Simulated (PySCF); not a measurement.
Gas-phase reaction: 6 C4H8 (trans-2-butene) → C6H6 + 6 C3H7 (i-propyl)

Energies from PySCF (xtb for GFN2), thermal terms from the rigid-rotor harmonic-oscillator model, ideal gas at 1 bar. 'Table' is the NASA 1993 thermochemical table (part measured, part estimated). † marks an energy on the PBE0/def2-TZVP geometry and frequencies; other levels use their own. MP2 and CCSD(T) freeze the core. 6-31G* has spherical d functions here. Open shells (unrestricted): C3H7 (i-propyl) (multiplicity 2); the rest are closed-shell singlets. GFN2 has no spin-polarisation term. B3LYP is the form with VWN-RPA correlation. For this reaction the table lies outside the span of B3LYP, M06-2X, MP2, r2SCAN, ωB97M-V, ωB97X-V in their largest bases here; which side is off was not settled. MP2 isn't extrapolated to the basis-set limit. CCSD(T) isn't extrapolated to the basis-set limit. The table's entry may be an old estimate for C4H8 (trans-2-butene), C3H7 (i-propyl) (not checked at source).

```tsv
level	ΔH°(298 K), kJ
table	708.7
B3LYP/def2-TZVP†	603.7
BLYP/def2-TZVP†	617.0
CCSD(T)/def2-SVP†	653.5
GFN2-xTB	…
HF/6-31G*	…
MP2/def2-SVP†	658.2
PBE/def2-SVP	…
PBE0/def2-TZVP	…
r2SCAN/def2-TZVP†	516.1
```

Problem. Fill in the missing entries.

Solution. 
- GFN2-xTB, ΔH°(298 K), kJ: 869.5
- HF/6-31G*, ΔH°(298 K), kJ: 330.5
- PBE/def2-SVP, ΔH°(298 K), kJ: 600.1
- PBE0/def2-TZVP, ΔH°(298 K), kJ: 570.8
